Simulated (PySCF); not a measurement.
Gas-phase reaction: 2 CCl2 → CCl + CCl3

Energies from PySCF, thermal terms from the rigid-rotor harmonic-oscillator model, ideal gas at 1 bar. 'Table' is the NASA 1993 thermochemical table (part measured, part estimated). After a fit of one offset per element over all species, the range-separated, M06-2X, PBE0/def2-QZVP and CCSD(T)/def2-TZVPP enthalpies, where run, lie to one side of the table for CCl (-67 kJ/mol): a fault of the table's entry, another state or a shared error of the levels is possible; this was not checked at source. † marks an energy on the PBE0/def2-TZVP geometry and frequencies. Open shells (unrestricted): CCl (multiplicity 2), CCl3 (multiplicity 2); the rest are closed-shell singlets. Spin-orbit splitting is ignored; it lowers the true energy and changes the entropy of CCl. For this reaction the table lies outside the span of B3LYP, CCSD(T), M06-2X, MP2, PBE0, r2SCAN, ωB97M-V, ωB97X-V in their largest bases here; which side is off was not settled. The table's entry may be an old estimate for CCl2, CCl, CCl3 (not checked at source).

ωB97X-V/def2-TZVP† gives ΔH°(298 K) = 27.1 kJ.

### Question
What does M06-2X/def2-TZVP† give, and where does the table lie?

### Answer
M06-2X/def2-TZVP†: 39.4 kJ. Table: 104.6 kJ.
